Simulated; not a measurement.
# Fermi-contact shifts in LiMn2F5

Aim: the shifts that the unpaired electrons of Mn give to the NMR lines of 7Li and 19F in LiMn2F5 at 298 K.

Calculated with an electronic-structure code; DFT, PBEsol+U, plane-wave PAW, default files (PAW set soft_2), collinear spin, scalar-relativistic.

### Step 1. The starting structure

Symmetry: Cmcm, No. 63, orthorhombic system. The conventional cell has a = 4.121 Å, b = 10.535 Å, c = 10.492 Å, α = 90.00°, β = 90.00°, γ = 90.00°. Nearest to Mn lie 6 F at 2.08 to 2.25 Å. Nearest to F lie 1 Li at 1.91 Å and 2 Mn at 2.08 to 2.13 Å. F has 3 Mn at 2.14 to 2.25 Å and 1 Li at 2.38 Å nearest. F has 2 Mn at 2.13 Å and 2 Li at 2.30 Å nearest. Nearest to Li lie 6 F at 1.91 to 2.38 Å. Farther neighbours and most contacts between anions are not listed.

The cell is a computed entry of the Materials Project; it need not be the form that is stable at ambient conditions. The atoms were relaxed beforehand at this level of theory at fixed cell, with all moments parallel.

### Step 2. All moments parallel

With all Mn moments parallel, the spin density at each nucleus is that of the fully magnetised paramagnet. A Hubbard U holds the open shell closer to the ion than the plain functional does, which changes how much spin reaches the ligands.

Contents of input.yaml:

```yaml
crystal:
  lattice:
    - [2.06026, -5.267731, 0.0]
    - [2.06026, 5.267731, 0.0]
    - [0.0, 0.0, 10.4918]
  atoms:
    - { symbol: Mn, position: [0.1398551231, 0.8601448769, 0.4314876365], spin: 5.0 }
    - { symbol: Mn, position: [0.1398551231, 0.8601448769, 0.0685123635], spin: 5.0 }
    - { symbol: Mn, position: [0.8601448769, 0.1398551231, 0.9314876365], spin: 5.0 }
    - { symbol: Mn, position: [0.8601448769, 0.1398551231, 0.5685123635], spin: 5.0 }
    - { symbol: F, position: [0.0517929362, 0.9482070638, 0.8853893467] }
    - { symbol: F, position: [0.3060680884, 0.6939319116, 0.9332878815] }
    - { symbol: F, position: [0.3060680884, 0.6939319116, 0.5667121185] }
    - { symbol: F, position: [0.0517929362, 0.9482070638, 0.6146106533] }
    - { symbol: F, position: [0.2302886023, 0.7697113977, 0.25] }
    - { symbol: F, position: [0.7697113977, 0.2302886023, 0.75] }
    - { symbol: F, position: [0.6939319116, 0.3060680884, 0.0667121185] }
    - { symbol: F, position: [0.9482070638, 0.0517929362, 0.3853893467] }
    - { symbol: F, position: [0.9482070638, 0.0517929362, 0.1146106533] }
    - { symbol: F, position: [0.6939319116, 0.3060680884, 0.4332878815] }
    - { symbol: Li, position: [0.1726968489, 0.8273031511, 0.75] }
    - { symbol: Li, position: [0.8273031511, 0.1726968489, 0.25] }
magnetization:
  spin_polarized: true
kpoints:
  mp_grid: { grid: [5, 5, 2] }
scf:
  lower_state_search: "off"
  occupations: { method: fermi_dirac, width: 0.02 }
hamiltonian:
  xc: pbesol
  hubbard: [{ species: Mn, l: d, u_eff: 3 }]
output:
  efg:
    contact_densities: true
    quadrupole_moments_barn: { Mn: 0.33, Li: -0.0401 }
  forces: false
  write_density: true
  write_potential: true
  elf: true
  volumetric_format: npy
```

Command:

```
$ dft run input.yaml --threads 4 --pin off --max-ram 8192MiB --backend cpu --events-out ev --progress --plain --runs-dir out
```

Numbers of over 12 decimals in the logs are rounded to 6 here.

Log:

```text
[a pick of lines, long numbers rounded; other set-up, energy and force rows are left out]
Functional definition: PBEsol
Crystal: 16 atoms, lattice volume = 227.733 Å³
Basis set: ecut = 420 eV, 4465 PW (Γ)
Symmetry: 8 space group operations
Magnetic group: BNS 63.457 (UNI 555), of the structure as read, at distance tolerance 6.1e-5 Å
k-points: 18 of 50
Functional: x = pbesol(κ = 0.804, μ = 0.123457), c = pbesol(β = 0.046)
SCF iter   1: F=—  HF=-23968.213988 eV  |F-HF|=—  |Δ(HF+E_count)|=         —  Δρ=5.36e-1 (↑2.06e-1 ↓5.36e-1)  dr2=1.21e3  dr2_m=8.01e1  M=4.797 μB ∫|m|=4.824 μB  β_m=0.30  ethr=3.10e-3  ⟨swp⟩=5.6  Hψ=12241  notcnv=0  defer=81
preconditioner: auto → Kerker (q_TF=auto, 2.504 Å⁻¹)  [metal: Δε(μ)=0.010 eV  Ē_g=13.389 eV  σ=0.020 eV  W_gap=0.12  n_scr=68 (ndim 8)  ℏωp=24.6 eV  f_vac=0.145  D(μ)=29.37/eV (n_scr^D=434)]
SCF iter   2: F=—  HF=-23904.418840 eV  |F-HF|=—  |Δ(HF+E_count)|=    6.38e1  Δρ=9.44e-2 (↑9.44e-2 ↓8.76e-2)  dr2=3.91e1  dr2_m=2.91e-1  M=20.000 μB ∫|m|=20.000 μB  β_m=0.30  ethr=3.10e-3  ⟨swp⟩=4.9  Hψ=10082  notcnv=0  defer=396
preconditioner: auto → Resta (q_TF=auto, 2.504 Å⁻¹)  ε∞=3.3  [insulator: Δε(μ)=1.874 eV  Ē_g=16.181 eV  σ=0.020 eV  W_gap=1.00  n_scr=68 (ndim 8)  ℏωp=24.6 eV  f_vac=0.123  D(μ)=0.00/eV (n_scr^D=0)  ε∞_Penn≈3.3]
SCF iter   3: F=—  HF=-23894.808418 eV  |F-HF|=—  |Δ(HF+E_count)|=    9.61e0  Δρ=4.91e-2 (↑4.45e-2 ↓4.91e-2)  dr2=1.07e1  dr2_m=1.95e-1  M=20.000 μB ∫|m|=20.000 μB  β_m=0.30  ethr=3.10e-3  ⟨swp⟩=2.9  Hψ=7153  notcnv=0  defer=412
SCF iter   4: F=—  HF=-23892.693910 eV  |F-HF|=—  |Δ(HF+E_count)|=    2.11e0  Δρ=2.49e-2 (↑1.68e-2 ↓2.49e-2)  dr2=1.83e0  dr2_m=2.41e-1  M=20.000 μB ∫|m|=20.000 μB  β_m=0.42  ethr=3.10e-3  ⟨swp⟩=2.6  Hψ=7105  notcnv=0  defer=416
SCF iter   5: F=—  HF=-23893.434710 eV  |F-HF|=—  |Δ(HF+E_count)|=   7.41e-1  Δρ=1.01e-2 (↑7.57e-3 ↓1.01e-2)  dr2=3.00e-1  dr2_m=9.09e-2  M=20.000 μB ∫|m|=20.001 μB  β_m=0.70  ethr=1.35e-3  ⟨swp⟩=2.7  Hψ=7479  notcnv=0  defer=413
SCF iter   6: F=—  HF=-23893.867288 eV  |F-HF|=—  |Δ(HF+E_count)|=   4.33e-1  Δρ=3.07e-3 (↑3.07e-3 ↓2.04e-3)  dr2=3.69e-2  dr2_m=1.48e-3  M=20.000 μB ∫|m|=20.003 μB  β_m=0.73  ethr=2.21e-4  ⟨swp⟩=2.9  Hψ=6390  notcnv=0  defer=413
SCF iter   7: F=—  HF=-23893.876937 eV  |F-HF|=—  |Δ(HF+E_count)|=   9.65e-3  Δρ=1.02e-3 (↑9.64e-4 ↓1.02e-3)  dr2=9.69e-3  dr2_m=5.15e-5  M=20.000 μB ∫|m|=20.003 μB  β_m=0.72  ethr=2.71e-5  ⟨swp⟩=3.1  Hψ=6202  notcnv=0  defer=416
SCF iter   8: F=—  HF=-23893.882841 eV  |F-HF|=—  |Δ(HF+E_count)|=   5.90e-3  Δρ=4.33e-4 (↑4.33e-4 ↓3.92e-4)  dr2=2.08e-3  dr2_m=6.52e-6  M=20.000 μB ∫|m|=20.003 μB  β_m=0.86  ethr=7.13e-6  ⟨swp⟩=2.9  Hψ=5553  notcnv=0  defer=416
SCF iter   9: F=—  HF=-23893.886268 eV  |F-HF|=—  |Δ(HF+E_count)|=   3.43e-3  Δρ=4.29e-4 (↑4.29e-4 ↓3.87e-4)  dr2=9.96e-4  dr2_m=1.69e-5  M=20.000 μB ∫|m|=20.003 μB  β_m=0.76  ethr=1.53e-6  ⟨swp⟩=3.0  Hψ=5479  notcnv=0  defer=416
SCF iter  10: F=—  HF=-23893.886791 eV  |F-HF|=—  |Δ(HF+E_count)|=   5.22e-4  Δρ=9.86e-5 (↑9.86e-5 ↓7.68e-5)  dr2=4.61e-5  dr2_m=2.24e-6  M=20.000 μB ∫|m|=20.003 μB  β_m=0.87  ethr=7.32e-7  ⟨swp⟩=2.6  Hψ=5128  notcnv=0  defer=416
SCF iter  11: F=—  HF=-23893.887161 eV  |F-HF|=—  |Δ(HF+E_count)|=   3.70e-4  Δρ=3.09e-5 (↑3.09e-5 ↓1.79e-5)  dr2=3.93e-6  dr2_m=2.97e-7  M=20.000 μB ∫|m|=20.003 μB  β_m=0.93  ethr=3.39e-8  ⟨swp⟩=2.0  Hψ=5320  notcnv=0  defer=416
SCF iter  12: F=—  HF=-23893.887172 eV  |F-HF|=—  |Δ(HF+E_count)|=   1.14e-5  Δρ=2.19e-5 (↑2.15e-5 ↓2.19e-5)  dr2=2.54e-6  dr2_m=2.73e-9  M=20.000 μB ∫|m|=20.003 μB  β_m=0.75  ethr=2.89e-9  ⟨swp⟩=2.2  Hψ=5122  notcnv=0  defer=416
SCF iter  13: F=—  HF=-23893.887172 eV  |F-HF|=—  |Δ(HF+E_count)|=   3.95e-7  Δρ=6.65e-6 (↑6.65e-6 ↓6.64e-6)  dr2=3.17e-7  dr2_m=1.63e-9  M=20.000 μB ∫|m|=20.003 μB  β_m=0.75  ethr=1.87e-9  ⟨swp⟩=2.0  Hψ=4631  notcnv=0  defer=416
SCF iter  14: F=-23893.887172 eV  HF=-23893.887172 eV  |F-HF|=3.74e-8  |Δ(HF+E_count)|=   6.34e-7  Δρ=2.35e-6 (↑2.35e-6 ↓1.33e-6)  dr2=2.05e-8  dr2_m=1.91e-9  M=20.000 μB ∫|m|=20.003 μB  ethr=7.35e-11  ⟨swp⟩=10.9  Hψ=14651  notcnv=0
SCF 1 converged in 14 iterations: F = -23893.887172 eV  dr2 = 2.05e-8
SCF converged after 14 iterations
Magnetization: 20.0000 μB (78.0000 up, 58.0000 down)
Absolute magnetization: 20.0027 μB (∫|ρ↑−ρ↓|, with the PAW one-centre terms)
Per-site moments (μB) at R_I (Å): [(4.178429, 0.856441), (4.178429, 0.856441), (4.178429, 0.856441), (4.178429, 0.856441), (0.052447, 0.787029), (0.068386, 0.881787), (0.068386, 0.881787), (0.052447, 0.787029), (0.050005, 0.878293), (0.050005, 0.878293), (0.068386, 0.881787), (0.052447, 0.787029), (0.052447, 0.787029), (0.068386, 0.881787), (0.00128915, 0.787029), (0.00128915, 0.787029)]
Free energy (F): -23893.887172 eV
Fermi energy:    4.928224 eV
--- PAW observables at the nuclei: V_zz in 10²¹ V/m², potentials from the cell's mean, atoms counted from 1 ---
  atom   1  Mn V_zz =    -1.671427   η = 0.2295   by run symmetry: allowed   C_q = -13.3369 MHz
            electrostatic potential = -3023.512406 V   contact ρ = 87570.126282 e/Å³   contact ρ_s (e/Å³): all electrons -4.853315, valence +5.214559
  atom   2  Mn V_zz =    -1.671427   η = 0.2295   by run symmetry: allowed   C_q = -13.3369 MHz
            electrostatic potential = -3023.512406 V   contact ρ = 87570.126282 e/Å³   contact ρ_s (e/Å³): all electrons -4.853315, valence +5.214559
  atom   3  Mn V_zz =    -1.671427   η = 0.2295   by run symmetry: allowed   C_q = -13.3369 MHz
            electrostatic potential = -3023.512406 V   contact ρ = 87570.126282 e/Å³   contact ρ_s (e/Å³): all electrons -4.853315, valence +5.214559
  atom   4  Mn V_zz =    -1.671427   η = 0.2295   by run symmetry: allowed   C_q = -13.3369 MHz
            electrostatic potential = -3023.512406 V   contact ρ = 87570.126282 e/Å³   contact ρ_s (e/Å³): all electrons -4.853315, valence +5.214559
  atom   5  F  V_zz =    -4.565321   η = 0.6475   by run symmetry: allowed
            electrostatic potential = -734.725556 V   contact ρ = 3108.961543 e/Å³   contact ρ_s (e/Å³): all electrons +0.678428, valence +0.819942
  atom   6  F  V_zz =    +4.717372   η = 0.8956   by run symmetry: allowed
            electrostatic potential = -734.289444 V   contact ρ = 3109.364962 e/Å³   contact ρ_s (e/Å³): all electrons +1.093304, valence +1.272456
  atom   7  F  V_zz =    +4.717372   η = 0.8956   by run symmetry: allowed
            electrostatic potential = -734.289444 V   contact ρ = 3109.364962 e/Å³   contact ρ_s (e/Å³): all electrons +1.093304, valence +1.272456
  atom   8  F  V_zz =    -4.565321   η = 0.6475   by run symmetry: allowed
            electrostatic potential = -734.725556 V   contact ρ = 3108.961543 e/Å³   contact ρ_s (e/Å³): all electrons +0.678428, valence +0.819942
  atom   9  F  V_zz =    +4.501298   η = 0.2707   by run symmetry: allowed
            electrostatic potential = -734.563509 V   contact ρ = 3109.207846 e/Å³   contact ρ_s (e/Å³): all electrons +0.695575, valence +0.822448
  atom  10  F  V_zz =    +4.501298   η = 0.2707   by run symmetry: allowed
            electrostatic potential = -734.563509 V   contact ρ = 3109.207846 e/Å³   contact ρ_s (e/Å³): all electrons +0.695575, valence +0.822448
  atom  11  F  V_zz =    +4.717372   η = 0.8956   by run symmetry: allowed
            electrostatic potential = -734.289444 V   contact ρ = 3109.364962 e/Å³   contact ρ_s (e/Å³): all electrons +1.093304, valence +1.272456
  atom  12  F  V_zz =    -4.565321   η = 0.6475   by run symmetry: allowed
            electrostatic potential = -734.725556 V   contact ρ = 3108.961543 e/Å³   contact ρ_s (e/Å³): all electrons +0.678428, valence +0.819942
  atom  13  F  V_zz =    -4.565321   η = 0.6475   by run symmetry: allowed
            electrostatic potential = -734.725556 V   contact ρ = 3108.961543 e/Å³   contact ρ_s (e/Å³): all electrons +0.678428, valence +0.819942
  atom  14  F  V_zz =    +4.717372   η = 0.8956   by run symmetry: allowed
            electrostatic potential = -734.289444 V   contact ρ = 3109.364962 e/Å³   contact ρ_s (e/Å³): all electrons +1.093304, valence +1.272456
  atom  15  Li V_zz =    +0.110300   η = 0.2350   by run symmetry: allowed   C_q = -0.1069 MHz
            electrostatic potential = -165.984571 V   contact ρ = 92.829794 e/Å³   contact ρ_s (e/Å³): all electrons +0.009397, valence +0.009357
  atom  16  Li V_zz =    +0.110300   η = 0.2350   by run symmetry: allowed   C_q = -0.1069 MHz
            electrostatic potential = -165.984571 V   contact ρ = 92.829794 e/Å³   contact ρ_s (e/Å³): all electrons +0.009397, valence +0.009357
--- Band table (eV; the first three rows and the last of 36) ---
  k-point 0 ↑: bands = ["-76.2801", "-76.2801", "-76.2789", "-76.2789", "-45.1880", "-45.1880", "-45.1851", "-45.1850", "-45.1845", "-45.1841", "-45.1751", "-45.1745", "-45.1469", "-45.1448", "-45.1391", "-45.1373", "-39.7210", "-39.7210", "-19.2442", "-19.1985", "-18.9332", "-18.8836", "-18.6566", "-18.5753", "-18.5373", "-18.5292", "-18.4841", "-18.4085", "-2.4398", "-2.3300", "-2.0682", "-2.0476", "-1.9992", "-1.9 [...]
  k-point 1 ↑: bands = ["-76.2801", "-76.2801", "-76.2789", "-76.2789", "-45.1880", "-45.1880", "-45.1850", "-45.1850", "-45.1843", "-45.1843", "-45.1748", "-45.1748", "-45.1460", "-45.1460", "-45.1381", "-45.1381", "-39.7210", "-39.7210", "-19.2230", "-19.2230", "-18.9068", "-18.9068", "-18.6251", "-18.6251", "-18.5333", "-18.5333", "-18.4369", "-18.4369", "-2.3904", "-2.3904", "-2.0904", "-2.0904", "-1.9661", "-1.9 [...]
  k-point 2 ↑: bands = ["-76.2800", "-76.2800", "-76.2790", "-76.2789", "-45.1889", "-45.1888", "-45.1875", "-45.1874", "-45.1822", "-45.1819", "-45.1756", "-45.1750", "-45.1470", "-45.1449", "-45.1390", "-45.1371", "-39.7209", "-39.7209", "-19.1798", "-19.1420", "-18.9183", "-18.8852", "-18.6628", "-18.5784", "-18.5550", "-18.5355", "-18.4806", "-18.4055", "-2.6457", "-2.6146", "-2.0513", "-2.0458", "-1.9889", "-1.9 [...]
  k-point 17 ↓: bands = ["-71.2260", "-71.2260", "-71.2255", "-71.2255", "-40.2257", "-40.2257", "-40.2231", "-40.2231", "-40.2200", "-40.2200", "-40.2147", "-40.2147", "-40.1782", "-40.1782", "-40.1659", "-40.1659", "-39.7180", "-39.7180", "-19.0252", "-19.0252", "-18.7139", "-18.7139", "-18.5158", "-18.5158", "-18.3901", "-18.3901", "-18.2776", "-18.2776", "-1.6530", "-1.6530", "-1.4724", "-1.4724", "-1.2742", "-1. [...]
Occupation matrices written to <dir>
```

Wall time 19 s (4 threads of Arm Neoverse V2, shared host); peak memory 1.2 GiB; 73 s of CPU time.

The cell holds 20.00 μB on 4 Mn, so S = 2.50. The contact field is B = (2μ₀/3) μB ρ_s, 7.769 T for 1 e/Å³, and A_iso = γB/(2πS) sums over all ions. The valence part leaves out the polarisation of the shells that the files keep in the core (H has none; for Li and Na most or all inner electrons count as valence):

```tsv
site	atom	atoms in cell	links to Mn	field (T)	valence part (T)	A_iso (MHz)
Li	15	2	8 Mn through links of 93 to 101° (10), 112° (2) and 145° (2)	0.0730	0.0727	0.483
F(1)	5	4	bonded to 2 Mn at 2.08 to 2.13 Å	5.27	6.37	84.5
F(2)	6	4	bonded to 3 Mn at 2.14 to 2.25 Å	8.49	9.89	136
F(3)	9	2	bonded to 2 Mn at 2.13 Å	5.40	6.39	86.6
```

Spin density in the bc plane of the conventional cell at fractional x = 0.000, with atoms of Mn and F and Li within 0.2 Å of it.

Ten even steps from '_' (0.0 e/Å³) to '@' (8.0 e/Å³), each cell a mean:
```
________________________________________________..--==..____
________________________________________________::%%%%::____
________________________________________________..----..____
____________________________________________________________
____________________________________________________________
____________________________________________________________
____________________________________________________________
____________________________________________________________
____________________________________________________________
________________________________________________..++++..____
________________________________________________::####::____
__________________________________________________....______
______::==::________________________________________________
____..++@@==________________________________________________
______::--..________________________________________________
____________________________________________________________
____________________________________________________________
____________________________________________________________
____________________________________________________________
____________________________________________________________
________..__________________________________________________
______--**--________________________________________________
____..++%%==________________________________________________
______..::..________________________________________________
```
Columns run along b (10.5 Å), rows up along c (10.5 Å), edges of the conventional cell, whose origin can differ from the input's. Atoms in or near the plane, at fractional coordinates: Mn at (0.86, 0.93), Mn at (0.86, 0.57), Mn at (0.14, 0.43), Mn at (0.14, 0.07), F at (0.95, 0.39), F at (0.69, 0.43), F at (0.69, 0.07), F at (0.95, 0.11), F at (0.77, 0.75), F at (0.23, 0.25), F at (0.31, 0.57), F at (0.05, 0.89), F at (0.05, 0.61), F at (0.31, 0.93) and more.

(Continued in part 2 of 2.)

[Logs are printed without paths, hosts, clocks, repeated set-up lines and the standing remarks that a program may print on its own settings, such as how far it seeks lower states.]

[Hosts, paths, dates, database ids (printed as entryN), source tags and the programs' standing remarks are cut or masked in the printed files.]
